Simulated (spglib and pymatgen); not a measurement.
Li5H9Pt2: a form to analyse

```cif
data_H36Li20Pt8
_chemical_formula_sum 'Li20 H36 Pt8'
_space_group_name_H-M_alt 'I4/mcm'
_space_group_IT_number 140
_space_group_name_Hall '-I 4 2c'
_cell_length_a 8.28682
_cell_length_b 8.28682
_cell_length_c 8.45052
_cell_angle_alpha 90.000
_cell_angle_beta 90.000
_cell_angle_gamma 90.000
loop_
_atom_site_label
_atom_site_type_symbol
_atom_site_symmetry_multiplicity
_atom_site_Wyckoff_symbol
_atom_site_fract_x
_atom_site_fract_y
_atom_site_fract_z
_atom_site_occupancy
Li1 Li 16 l 0.14883 0.35117 0.15864 1
Li2 Li 4 c 0.00000 0.00000 0.00000 1
H1 H 32 m 0.22738 0.07433 0.13571 1
H2 H 4 d 0.00000 0.50000 0.00000 1
Pt1 Pt 8 h 0.34201 0.15799 0.00000 1
```

Problem. List the strongest reflections for Cu Kα radiation (λ = 1.54184 Å).

Solution. Simulated powder pattern, Cu Kα, λ = 1.54184 Å (kinematic, ideal powder, no thermal factors, no anomalous dispersion; the 30 strongest lines at most, above 1 %, up to 2θ = 90°):

```csv
2θ (°),d (Å),I/Imax (%),hkl
15.12,5.860,15,(110)
21.03,4.225,37,(002)
21.45,4.143,12,(200)
26.00,3.427,7.2,(112)
26.26,3.394,100,(211)
30.21,2.958,8.9,(202)
34.22,2.621,15,(310)
40.21,2.243,37,(213)
40.51,2.227,17,(312)
42.80,2.113,5.6,(004)
43.69,2.072,5.6,(400)
46.44,1.955,14,(411)
46.49,1.953,10.0,(330)
48.97,1.860,6.9,(402)
51.55,1.773,13,(332)
55.90,1.645,6.5,(314)
56.22,1.636,9.5,(413)
60.18,1.538,10,(215)
61.22,1.514,13,(521)
62.82,1.479,3.3,(404)
65.03,1.434,6.3,(334)
69.62,1.350,10,(523)
71.92,1.313,4.9,(602)
73.16,1.294,4.0,(415)
74.12,1.279,5.0,(541)
81.92,1.176,4.3,(543)
83.65,1.156,3.4,(604)
84.38,1.148,4.1,(217)
84.88,1.142,3.7,(336)
85.30,1.138,5.5,(525)
```

Structure: Materials Project mp-643656, relaxed with DFT. Worked out with spglib and pymatgen to 0.01 Å.
